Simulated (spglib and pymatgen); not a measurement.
Simulated powder pattern, Fe Kα, λ = 1.93735 Å (kinematic, ideal powder, no thermal factors, no anomalous dispersion; the 14 strongest lines at most, above 1 %, up to 2θ = 90°):

| 2θ (°) | I/Imax (%) |
|---|---|
| 28.60 | 25 |
| 33.14 | 13 |
| 47.57 | 100 |
| 56.45 | 12 |
| 59.20 | 3.4 |
| 69.55 | 16 |
| 76.86 | 4.9 |
| 79.24 | 4.5 |
| 88.62 | 36 |

Question: Pick the candidate that matches the pattern.
A) LiCd3, Fm-3m (No. 225), a = b = c = 6.7934 Å, α = β = γ = 90.00°
B) LiMg, Pmma (No. 51), a = 5.0257 Å, b = 3.0524 Å, c = 5.3805 Å, α = β = γ = 90.00°
C) LiMg3, Pmm2 (No. 25), a = 3.1699 Å, b = 5.0499 Å, c = 5.4097 Å, α = β = γ = 90.00°
D) LiMg3, Imm2 (No. 44), a = 3.1395 Å, b = 10.1137 Å, c = 5.4553 Å, α = β = γ = 90.00°

Answer: A, LiCd3, Fm-3m (No. 225), a = b = c = 6.7934 Å, α = β = γ = 90.00°

Other candidates: LiMg3, DFT-relaxed, Materials Project mp-1016222; LiMg, DFT-relaxed, Materials Project mp-1094675; LiMg3, DFT-relaxed, Materials Project mp-1094596.

Coordinates from mp-973940 of the Materials Project (computed, not measured). Worked out with spglib and pymatgen to 0.01 Å.
